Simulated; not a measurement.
# CaSiSe3 (built on the sites of a database entry of CaSiO3): a soft mode frozen in

Aim: this structure of CaSiSe3 (built on the sites of a database entry of CaSiO3) is to be tested for unstable modes, and one is followed downhill.

Method: DFT PBEsol, scalar-relativistic, plane waves, PAW.

The structure was built from a prototype and need not be the compound's stable phase.

## 1. The structure

The structure is cubic, space group Pm-3m (No. 221). Conventional cell: a = 4.849 Å, b = 4.849 Å, c = 4.849 Å, α = 90.00°, β = 90.00°, γ = 90.00°. Nearest to Ca lie 12 Se at 3.43 Å. Nearest to Si lie 6 Se at 2.42 Å. Nearest to Se lie 2 Si at 2.42 Å and 4 Ca at 3.43 Å. Farther neighbours and most contacts between anions are not listed.

## 2. Phonons on a q mesh

The cell comes from relaxations at this level that are not shown. Stability and thermal properties need the whole zone. Linear response on a 2×2×2 q mesh gives force constants as far as a supercell of that size would.

Contents of input.yaml:

```yaml
crystal:
  lattice:
    - [4.8490180453, 0.0, 0.0]
    - [0.0, 4.8490180453, 0.0]
    - [0.0, 0.0, 4.8490180453]
  atoms:
    - { symbol: Ca, position: [0.5, 0.5, 0.5] }
    - { symbol: Si, position: [0.0, 0.0, 0.0] }
    - { symbol: Se, position: [0.0, 0.5, 0.0] }
    - { symbol: Se, position: [0.0, 0.0, 0.5] }
    - { symbol: Se, position: [0.5, 0.0, 0.0] }
kpoints:
  mp_grid: { grid: [8, 8, 8] }
hamiltonian:
  xc: pbesol
scf:
  occupations: { method: methfessel_paxton, width: 0.2 }
output:
  eigenvalues: true
phonons:
  method: dfpt
  qmesh: [2, 2, 2]
  temperatures: { t_max: 1000, t_step: 50 }
  qpath:
    path:
      - [[0.0, 0.0, 0.0], [0.0, 0.5, 0.0], [0.5, 0.5, 0.0], [0.0, 0.0, 0.0], [0.5, 0.5, 0.5], [0.0, 0.5, 0.0]]
      - [[0.5, 0.5, 0.5], [0.5, 0.5, 0.0]]
    npoints: 10
```

The run is started by

```bash
$ dft run input.yaml --threads 8 --pin off --max-ram 14336MiB --backend cpu --events-out ev --progress --plain --runs-dir out
```

Numbers of over 12 decimals in the logs are rounded to 6 here.

The log of the run:

```text
Engine: dft, x86_64-unknown-linux-gnu
Pseudopotentials: kind: paw
Pseudopotential: Ca, paw, valence charge 10, recommended cutoff 420 eV (normal), Ca.paw
Pseudopotential: Si, paw, valence charge 4, recommended cutoff 420 eV (normal), Si.paw
Pseudopotential: Se, paw, valence charge 16, recommended cutoff 420 eV (normal), Se.paw
Functional definition: PBEsol
  exchange = pbesol_x
  correlation = pbesol_c
Crystal: 5 atoms, lattice volume = 114.015 Å³
Basis set: ecut = 420 eV, 2205 PW (Γ), exchange–correlation on 72×72×72 points (8 copies of the dense FFT grid, shifted against one another)
Bands: 38, of which v1, the nominal top of the filled ones, is band 31 counted from 1 (30 counted from 0)
Symmetry: 48 space group operations
k-points: 35 of 512
Non-local potential: Ca, projectors of the file, l = 0: 3, l = 1: 2, l = 2: 2
Non-local potential: Si, projectors of the file, l = 0: 2, l = 1: 2, l = 2: 2
Non-local potential: Se, projectors of the file, l = 0: 2, l = 1: 2, l = 2: 3, l = 3: 1
PAW form: soft (Blöchl's): semilocal exchange-correlation on the pseudo side does not see the compensation charge
PAW frozen core: Ca, regenerated for the run's functional, and the local potential with it (the file was generated under x = pbe(κ = 0.804, μ = 0.219515), c = pbe(β = 0.066725))
PAW frozen core: Si, regenerated for the run's functional, and the local potential with it (the file was generated under x = pbe(κ = 0.804, μ = 0.219515), c = pbe(β = 0.066725))
PAW frozen core: Se, regenerated for the run's functional, and the local potential with it (the file was generated under x = pbe(κ = 0.804, μ = 0.219515), c = pbe(β = 0.066725))
PAW one-centre angular grid: Ca, 110 points (default); XC on 64 Gauss nodes
PAW one-centre angular grid: Si, 110 points (default); XC on 64 Gauss nodes
PAW one-centre angular grid: Se, 590 points (default); XC on 64 Gauss nodes
Initial density: superposition of atomic densities (neutral atoms: chi_scale 0, normalization atom), corrected by the library's trained network
Initial wavefunctions: pseudopotential atomic-orbital guess
Functional: x = pbesol(κ = 0.804, μ = 0.123457), c = pbesol(β = 0.046)
SCF iter   1: F=—  HF=-18691.012123 eV  |F-HF|=—  |Δ(HF+E_count)|=         —  Δρ=3.93e-3  dr2=2.96e-2  ethr=1.77e-3  ⟨swp⟩=7.5  Hψ=5855  notcnv=0
preconditioner: auto → Kerker (q_TF=auto, 2.465 Å⁻¹)  [metal: Δε(μ)=0.016 eV  Ē_g=8.712 eV  σ=0.200 eV  W_gap=0.07  n_scr=26 (ndim 8)  ℏωp=17.0 eV  f_vac=0.000  D(μ)=2.57/eV (n_scr^D=18)]
SCF iter   2: F=—  HF=-18691.006208 eV  |F-HF|=—  |Δ(HF+E_count)|=   5.92e-3  S|Δr|=    0.00e0  Δρ=2.38e-3  dr2=1.38e-2  ethr=4.78e-5  ⟨swp⟩=2.3  Hψ=2526  notcnv=0
SCF iter   3: F=—  HF=-18691.003637 eV  |F-HF|=—  |Δ(HF+E_count)|=   2.57e-3  S|Δr|=    0.00e0  Δρ=8.25e-4  dr2=2.48e-3  ethr=2.23e-5  ⟨swp⟩=2.0  Hψ=1473  notcnv=0
SCF iter   4: F=—  HF=-18691.003108 eV  |F-HF|=—  |Δ(HF+E_count)|=   5.28e-4  S|Δr|=    0.00e0  Δρ=2.66e-4  dr2=1.91e-4  ethr=3.99e-6  ⟨swp⟩=2.0  Hψ=1678  notcnv=0
SCF iter   5: F=—  HF=-18691.003078 eV  |F-HF|=—  |Δ(HF+E_count)|=   3.07e-5  S|Δr|=    0.00e0  Δρ=9.33e-5  dr2=2.57e-5  ethr=3.09e-7  ⟨swp⟩=2.3  Hψ=2299  notcnv=0
SCF iter   6: F=—  HF=-18691.003075 eV  |F-HF|=—  |Δ(HF+E_count)|=   2.93e-6  S|Δr|=    0.00e0  Δρ=4.35e-5  dr2=2.55e-6  ethr=4.14e-8  ⟨swp⟩=2.0  Hψ=2354  notcnv=0
SCF iter   7: F=—  HF=-18691.003072 eV  |F-HF|=—  |Δ(HF+E_count)|=   2.42e-6  S|Δr|=    0.00e0  Δρ=8.77e-6  dr2=1.21e-7  ethr=4.12e-9  ⟨swp⟩=2.0  Hψ=2393  notcnv=0
SCF iter   8: F=—  HF=-18691.003072 eV  |F-HF|=—  |Δ(HF+E_count)|=   2.56e-9  S|Δr|=    0.00e0  Δρ=2.07e-6  dr2=6.34e-9  ethr=1.95e-10  ⟨swp⟩=2.9  Hψ=2312  notcnv=0
SCF iter   9: F=—  HF=-18691.003072 eV  |F-HF|=—  |Δ(HF+E_count)|=  8.48e-10  S|Δr|=    0.00e0  Δρ=3.67e-7  dr2=2.25e-10  ethr=1.02e-11  ⟨swp⟩=2.3  Hψ=2382  notcnv=0
SCF iter  10: F=—  HF=-18691.003072 eV  |F-HF|=—  |Δ(HF+E_count)|=  7.28e-12  S|Δr|=    0.00e0  Δρ=9.68e-8  dr2=1.43e-11  ethr=1.00e-12  ⟨swp⟩=2.0  Hψ=1599  notcnv=0
SCF iter  11: F=-18691.003072 eV  HF=-18691.003072 eV  |F-HF|=0.00e0  |Δ(HF+E_count)|=  3.64e-12  S|Δr|=    0.00e0  Δρ=2.95e-8  dr2=1.33e-12  ethr=1.00e-12  ⟨swp⟩=9.6  Hψ=5710  notcnv=0
SCF 1 converged in 11 iterations: F = -18691.003072 eV  dr2 = 1.33e-12
  greatest PAW one-centre occupation: 1.000 electrons in one spin orbital (limit 2), on the Se atom at site 4 (counted from 0), in its partial waves of l = 2
Initial density: read from a saved state, or passed on in memory by an earlier SCF of this step, an earlier step, the calling program or the single point that the run made first
iter 1 solved again at ethr=2.56e-7 eV; its pass at ethr=3.10e-3 eV (dr2=1.59e-4 eV) is discarded
SCF iter   1: F=—  HF=-18691.003073 eV  |F-HF|=—  |Δ(HF+E_count)|=         —  Δρ=5.77e-7  dr2=3.01e-10  ethr=2.56e-7  ⟨swp⟩=3.0  Hψ=8886  notcnv=0
eigensolver tolerance schedule: the retry pair's looser diagonalisation over-reported the residual by 528915.83 of it (diagonalisation noise at an unbounded share of the residual, at the tolerance the schedule requests for it); recorded, not acted on — ethr = c·dr2/N_el stays at c = 1.0e-1
preconditioner: auto → Kerker (q_TF=auto, 2.465 Å⁻¹)  [metal: Δε(μ)=0.016 eV  Ē_g=8.801 eV  σ=0.200 eV  W_gap=0.07  n_scr=26 (ndim 8)  ℏωp=17.0 eV  f_vac=0.000  D(μ)=2.60/eV (n_scr^D=18)]
SCF iter   2: F=—  HF=-18691.003072 eV  |F-HF|=—  |Δ(HF+E_count)|=   5.42e-7  S|Δr|=    0.00e0  Δρ=3.04e-7  dr2=1.00e-10  ethr=1.00e-12  ⟨swp⟩=3.9  Hψ=3656  notcnv=0
SCF iter   3: F=—  HF=-18691.003072 eV  |F-HF|=—  |Δ(HF+E_count)|=  5.09e-11  S|Δr|=    0.00e0  Δρ=1.91e-7  dr2=3.50e-11  ethr=1.00e-12  ⟨swp⟩=1.0  Hψ=1330  notcnv=0
SCF iter   4: F=—  HF=-18691.003072 eV  |F-HF|=—  |Δ(HF+E_count)|=  1.09e-11  S|Δr|=    0.00e0  Δρ=1.18e-7  dr2=1.31e-11  ethr=1.00e-12  ⟨swp⟩=1.0  Hψ=1330  notcnv=0
SCF iter   5: F=-18691.003072 eV  HF=-18691.003072 eV  |F-HF|=3.64e-12  |Δ(HF+E_count)|=  3.64e-12  S|Δr|=    0.00e0  Δρ=3.80e-8  dr2=1.23e-12  ethr=1.00e-12  ⟨swp⟩=3.5  Hψ=3205  notcnv=0
SCF 2 converged in 5 iterations: F = -18691.003072 eV  dr2 = 1.23e-12
phonons: the bands overlap, so this run is a metal and interpolates without the dipole-dipole term. If the crystal is really an insulator or semiconductor, its LO-TO splitting is missing
NSCF: frozen V_eff on 35 k-points
NSCF: frozen V_eff on 125 k-points
DFPT response loops at q = (0, 0, 0) (fractional): preconditioner auto → Kerker (q_TF=auto, 2.465 Å⁻¹) (partly filled bands, converged f_vac=0.000); β = 1.00, the filter's whole step (`scf.mixing.beta` (0.50) is not read by the response loops under this deck's `scf.mixing.preconditioner`; to damp them name `kerker` or `kerker_dos`, under which they read `scf.mixing.beta`, and type it under 1.00, their step now; both keys bind the ground state too); Broyden in place of MSR1
NSCF: frozen V_eff on 250 k-points
DFPT response loops at q = (0, 0, -0.5) (fractional): mixed as the last ones told, above
NSCF: frozen V_eff on 250 k-points
DFPT response loops at q = (0, -0.5, -0.5) (fractional): mixed as the last ones told, above
NSCF: frozen V_eff on 250 k-points
DFPT response loops at q = (-0.5, -0.5, -0.5) (fractional): mixed as the last ones told, above
SCF converged after 11 iterations
Stability not checked: this state was not tested for a lower state beside it, because cold or Methfessel-Paxton smearing, or corrected tetrahedra, fill the levels in a way that the test cannot read (fill_not_monotonic; see scf.lower_state_search)
Free energy (F): -18691.003072 eV
Harris-Foulkes:  -18691.003072 eV  (|F-HF|=0.00e0)
Internal energy: -18690.999543 eV  (E = F + TS)
E sigma→0 (E₀):  -18691.002190 eV
Entropy (-TS):   -0.003530 eV (-0.706 meV/atom)
Fermi energy:    8.565692 eV
--- Per-component energies (eV) ---
  E_band       = -1244.865439
  E_kinetic    = 676.125641
  E_local      = -8109.968817  (includes V_loc(G=0)·N_el)
  E_nonlocal   = -1689.052670
  E_hartree    = 3902.492640
  E_xc         = -502.634348
  E_vxc        = -514.194431  (∫ρ·V_xc dr)
  E_paw        = -6938.188537  (= ΣΔE_a)
  E_vpaw       = 587.241412  (= ΣTr[D̂ρ^β])
  E_aug_tail   = -0.001829  (compensation charges beyond the density's cutoff)
  E_ewald      = -6032.947329
  E_core_change = 3.175706  (= ΣΔE_core)
  E_smearing   = -0.003530  (= −TS)
  E_closure    = -0.000000  (closes the sum)
  Σ components = -18691.003072   (vs F -18691.003072, Δ=0.00e0)
--- Band table (eV; the first three rows and the last of 35) ---
  k-point 0: bands = [... 27 lower, 7.4456, 7.4456, 7.7353, 7.7353, 7.7353, 10.8391, 10.8762, 10.8762, ... 3 higher]
  k-point 1: bands = [... 27 lower, 7.2634, 7.2634, 7.4888, 7.6489, 7.6489, 10.9807, 11.1837, 11.1978, ... 3 higher]
  k-point 2: bands = [... 27 lower, 6.8029, 6.8710, 7.3583, 7.5497, 7.5497, 11.2678, 11.3522, 11.8469, ... 3 higher]
  k-point 34: bands = [... 27 lower, 7.0651, 9.1676, 9.1676, 9.1676, 10.2858, 10.3481, 10.3481, 10.3481, ... 3 higher]
--- Phonons (Γ-DFPT): 4 representative perturbations + reference (Σ response iterations 12) ---
  ASR residual: 9.367e-6 → 0.000e0 eV/Å²; symmetrization residual: 3.966e-6 eV/Å²
  ASR residual per site (eV/Å²): 1.25e-6 9.37e-6 5.81e-6 5.81e-6 5.81e-6
  Γ frequencies (cm⁻¹): -102.53 -102.53 -102.53 -42.18 -42.18 -42.18 -38.98 -38.98 -38.98 0.00 0.00 0.00 226.49 226.49 226.49
--- Phonons (arbitrary-q DFPT): 4 irreducible q on the 2×2×2 mesh ---
  q = [0.0000, 0.0000, 0.0000] (star 1, of the zone-centre solve; hermiticity 9.45e-7, symmetrization 6.00e-12): -102.53 -102.53 -102.53 -42.18 -42.18 -42.18 -38.98 -38.98 -38.98 -0.00 -0.00 0.00 226.49 226.49 226.49
  q = [0.0000, 0.0000, -0.5000] (star 3, 9 solved perturbations in 975 linear systems a pass and spin channel, the states on 125 of 512 k-point pairs; hermiticity 6.27e-7, symmetrization 7.75e-12): -98.69 -84.73 -72.50 -72.50 -68.13 -68.13 -20.72 -20.72 46.86 46.86 48.35 190.71 222.60 222.60 282.66
  q = [0.0000, -0.5000, -0.5000] (star 3, 9 solved perturbations in 975 linear systems a pass and spin channel, the states on 125 of 512 k-point pairs; hermiticity 8.14e-7, symmetrization 1.00e-12): -103.27 -103.27 -93.62 -59.79 -59.79 -21.76 40.43 40.43 71.17 75.03 171.22 194.82 214.55 306.44 306.44
  q = [-0.5000, -0.5000, -0.5000] (star 1, 4 solved perturbations in 350 linear systems a pass and spin channel, the states on 125 of 512 k-point pairs; hermiticity 1.81e-7, symmetrization 6.96e-12): -100.50 -100.50 -100.50 -69.14 -69.14 -69.14 69.69 69.69 69.69 166.74 166.74 210.38 324.75 324.75 324.75
  sum rule: each row above includes the acoustic sum rule's correction from the zone centre's row sums; it moved no ω² by more than (0.30 cm⁻¹)²
  mesh force constants: q→R imaginary residual 3.71e-18; ASR residual 9.367e-6 → 0.000e0 eV/Å²; symmetrization residual 1.243e-14 eV/Å²
  interpolated dispersion: 62 rows × 15 modes
  density of states and harmonic sums: on the 14×14×14 q-mesh, interpolated from the force constants of a 2×2×2 supercell (no non-analytic term)
  largest difference from the sums on the solved wave vectors: F 1.91e-1 eV, S 2.65e-4 and C_V 7.42e-5 eV/K
  zero-point energy: 0.079977 eV/cell   skipped modes (ω ≤ 0): 812, of them read as no rigid motion or as one in doubt: 809 (6.639e0 modes/cell left out, lowest -103.27 cm⁻¹)   left out of the sums: 4.43e-1 of the cell's modes: C_V's classical limit lies that fraction below 3 k_B per atom; for a crystal, a wire or a layer, F and S can be off by more, and a phonons.interpolated_qmesh denser along its periods is the remedy for the sampling
```

Run time: 85 s. Hardware: 8 threads of Intel Xeon 6975P-C (Granite Rapids), shared host; peak memory 1.8 GiB.

The column dr2 measures how far the density is from self-consistency, as an energy; F and HF (Harris–Foulkes) agree once it is small.

Numbers from this step:

* volume per atom: 22.80 Å³
* gap on the k-mesh: 0 eV
* sum-rule residual before enforcement: 9.37e-6 eV/Å²
* lowest frequency on the path: -103.3 cm⁻¹
* point group: m-3m
* highest frequency on the path or at a solved wavevector: 324.8 cm⁻¹
* highest optical mode at the zone centre (no LO-TO term): 226.5 cm⁻¹
* lowest optical zone-centre mode: -102.5 cm⁻¹
* lowest mode on the q mesh (acoustic modes at Γ apart): -103.3 cm⁻¹

Frequencies (cm⁻¹) solved at each irreducible wavevector; negative means imaginary. Frequencies by wavevector, by row:

| q in reciprocal lattice units | star | mode 1 | mode 2 | mode 3 | mode 4 | mode 13 | mode 14 | mode 15 |
| --- | --- | --- | --- | --- | --- | --- | --- | --- |
| 0 0 0 | 1 | -102.5 | -102.5 | -102.5 | -42.2 | 226.5 | 226.5 | 226.5 |
| 0 0 -0.5 | 3 | -98.7 | -84.7 | -72.5 | -72.5 | 222.6 | 222.6 | 282.7 |
| 0 -0.5 -0.5 | 3 | -103.3 | -103.3 | -93.6 | -59.8 | 214.6 | 306.4 | 306.4 |
| -0.5 -0.5 -0.5 | 1 | -100.5 | -100.5 | -100.5 | -69.1 | 324.8 | 324.8 | 324.8 |

Interpolated from a 2×2×2 q mesh. Phonon branches along the path, in cm⁻¹:

| point | branch 1 | branch 2 | branch 3 | branch 4 | branch 12 | branch 13 | branch 14 | branch 15 |
| --- | --- | --- | --- | --- | --- | --- | --- | --- |
| Γ | -102 | -102 | -102 | -42 | 0 | 226 | 226 | 226 |
| halfway | -92 | -92 | -82 | -76 | 144 | 224 | 224 | 246 |
| X | -99 | -85 | -72 | -72 | 191 | 223 | 223 | 283 |
| halfway | -100 | -96 | -85 | -67 | 189 | 219 | 254 | 295 |
| M | -103 | -103 | -94 | -60 | 195 | 214 | 306 | 306 |
| halfway | -94 | -83 | -82 | -78 | 156 | 222 | 249 | 251 |
| Γ | -102 | -102 | -102 | -42 | 0 | 226 | 226 | 226 |
| halfway | -91 | -91 | -88 | -64 | 169 | 252 | 252 | 256 |
| R | -100 | -100 | -100 | -69 | 210 | 325 | 325 | 325 |
| halfway | -99 | -97 | -88 | -70 | 191 | 255 | 258 | 305 |
| X | -99 | -85 | -72 | -72 | 191 | 223 | 223 | 283 |
| jump to R | -100 | -100 | -100 | -69 | 210 | 325 | 325 | 325 |
| halfway | -100 | -100 | -97 | -66 | 201 | 260 | 316 | 316 |
| M | -103 | -103 | -94 | -60 | 195 | 214 | 306 | 306 |

Symmetry leaves 4 wavevectors to solve. The lowest mode among them, the acoustic zeros apart, lies at q = (0, -0.5, -0.5) and is imaginary, 103.3i cm⁻¹, so the energy falls along it.

## 3. The mode frozen in, largest atomic shift 0 Å

The mode followed lies at q = (0, -0.5, -0.5) with frequency 103.3i cm⁻¹ and is 2-fold degenerate, the softest among the wavevectors solved. At small amplitude the distorted cell has space group no. 10 by a symmetry search on the positions. The undistorted cell that holds it gives the zero of energy on the same k mesh.

System of this step: CaSiSe3 (built on the sites of a database entry of CaSiO3). Symmetry: Pm-3m, No. 221, cubic system. The conventional cell has a = 4.849 Å, b = 4.849 Å, c = 4.849 Å, α = 90.00°, β = 90.00°, γ = 90.00°. Ca has 12 Se at 3.43 Å nearest. Nearest to Si lie 6 Se at 2.42 Å. Se has 2 Si at 2.42 Å and 4 Ca at 3.43 Å nearest. Nearest to Se lie 2 Si at 2.42 Å and 4 Ca at 3.43 Å. Farther neighbours and most contacts between anions are not listed.

Contents of input.yaml:

```yaml
crystal:
  lattice:
    - [-4.8490180453, 0.0, 0.0]
    - [0.0, -4.8490180453, -4.8490180453]
    - [0.0, -4.8490180453, 4.8490180453]
  atoms:
    - { symbol: Ca, position: [0.5, 0.0, 0.5] }
    - { symbol: Ca, position: [0.5, 0.5, 0.0] }
    - { symbol: Si, position: [0.0, 0.5, 0.5] }
    - { symbol: Si, position: [0.0, 1.0, 0.0] }
    - { symbol: Se, position: [0.0, 0.25, 0.25] }
    - { symbol: Se, position: [0.0, 0.75, 0.75] }
    - { symbol: Se, position: [0.0, 0.25, 0.75] }
    - { symbol: Se, position: [0.0, 0.75, 0.25] }
    - { symbol: Se, position: [0.5, 0.5, 0.5] }
    - { symbol: Se, position: [0.5, 1.0, 1.0] }
kpoints:
  mp_grid: { grid: [8, 6, 6] }
hamiltonian:
  xc: pbesol
scf:
  occupations: { method: methfessel_paxton, width: 0.2 }
output:
  forces: true
  stress: true
  eigenvalues: true
```

The log of the run:

```text
[...]
Crystal: 10 atoms, lattice volume = 228.030 Å³
Basis set: ecut = 420 eV, 4421 PW (Γ), exchange–correlation on 72×96×96 points (8 copies of the dense FFT grid, shifted against one another)
Bands: 75, of which v1, the nominal top of the filled ones, is band 62 counted from 1 (61 counted from 0)
Symmetry: 32 space group operations
[...]
k-points: 50 of 288
[...]
k-point 0: bands = [... 58 lower, 7.4519, 7.7367, 7.7373, 7.7373, 8.9878, 10.7350, 10.7350, 10.8340, ... 9 higher]
  k-point 1: bands = [... 58 lower, 7.4299, 7.4864, 7.6241, 7.7460, 8.7805, 9.6972, 11.0274, 11.0321, ... 9 higher]
  k-point 2: bands = [... 58 lower, 7.2933, 7.3165, 7.3274, 7.8675, 8.4395, 8.5882, 11.2407, 11.4226, ... 9 higher]
  k-point 49: bands = [... 58 lower, 7.0128, 7.0128, 8.9768, 8.9768, 10.7307, 10.7307, 10.7362, 10.7362, ... 9 higher]
[key lines of the parts left out:]
SCF converged after 8 iterations
Free energy (F): -37382.026860 eV
Fermi energy:    8.523434 eV
P = ⅓ Tr σ = -0.0245 GPa (-0.245 kbar)
```

Elapsed: 3.7 s, on 8 threads; peak memory 1.4 GiB; 27 s of CPU time.

This step gave:

```yaml
pressure: -0.02450 GPa
energy_from_the_undistorted_cell: 0 meV/atom
```

The run ends at a pressure of -0.02 GPa.

## 4. The mode frozen in, largest atomic shift 0.32 Å

The atoms are moved along the unstable eigenvector, the largest shift by 0.32 Å, with the cell fixed.

Contents of input.yaml:

```yaml
crystal:
  lattice:
    - [-4.8490180453, 0.0, 0.0]
    - [0.0, -4.8490180453, -4.8490180453]
    - [0.0, -4.8490180453, 4.8490180453]
  atoms:
    - { symbol: Ca, position: [0.5, 0.0263610099, 0.4924907996] }
    - { symbol: Ca, position: [0.5, 0.4736389901, 0.0075092004] }
    - { symbol: Si, position: [0.0, 0.5082597204, 0.5023528649] }
    - { symbol: Si, position: [0.0, 0.9917402796, -0.0023528649] }
    - { symbol: Se, position: [0.0, 0.25, 0.25] }
    - { symbol: Se, position: [0.0, 0.75, 0.75] }
    - { symbol: Se, position: [0.0, 0.25, 0.75] }
    - { symbol: Se, position: [0.0, 0.75, 0.25] }
    - { symbol: Se, position: [0.5, 0.4551214155, 0.4872158811] }
    - { symbol: Se, position: [0.5, 1.0448785845, 1.0127841189] }
kpoints:
  mp_grid: { grid: [8, 6, 6] }
hamiltonian:
  xc: pbesol
scf:
  occupations: { method: methfessel_paxton, width: 0.2 }
output:
  forces: true
  stress: true
  eigenvalues: true
```

The log of the run:

```text
[...]
Crystal: 10 atoms, lattice volume = 228.030 Å³
Basis set: ecut = 420 eV, 4421 PW (Γ), exchange–correlation on 72×96×96 points (8 copies of the dense FFT grid, shifted against one another)
Bands: 75, of which v1, the nominal top of the filled ones, is band 62 counted from 1 (61 counted from 0)
Symmetry: 4 space group operations
[...]
k-points: 100 of 288
[...]
k-point 0: bands = [... 58 lower, 7.4574, 7.6256, 7.8684, 7.8702, 8.9890, 10.4280, 10.6048, 10.8756, ... 9 higher]
  k-point 1: bands = [... 58 lower, 7.2947, 7.6634, 7.7168, 7.7456, 8.7724, 9.8487, 10.9556, 11.0614, ... 9 higher]
  k-point 2: bands = [... 58 lower, 6.9696, 7.4187, 7.6482, 7.8375, 8.4299, 8.8624, 11.2909, 11.3543, ... 9 higher]
  k-point 99: bands = [... 58 lower, 7.1027, 7.2123, 8.7434, 8.8175, 10.4408, 10.5407, 10.9254, 10.9365, ... 9 higher]
[key lines of the parts left out:]
SCF converged after 8 iterations
Free energy (F): -37382.170605 eV
Fermi energy:    8.493715 eV
P = ⅓ Tr σ = 0.5850 GPa (5.850 kbar)
```

Wall time 8.9 s (8 threads); peak memory 1.8 GiB.

This step gave:

```yaml
pressure: 0.5850 GPa
energy_from_the_undistorted_cell: -14.16 meV/atom
```

The energy, extrapolated to zero smearing, is -14.16 meV/atom against the undistorted cell.

The run ends at a pressure of 0.58 GPa, with forces up to 0.15 eV/Å.

(Part 1 of 2 ends here.)

[Logs are printed without paths, hosts, clocks, repeated set-up lines and the standing remarks that a program may print on its own settings, such as how far it seeks lower states.]

[Hosts, paths, dates, database ids (printed as entryN), source tags and the programs' standing remarks are cut or masked in the printed files.]
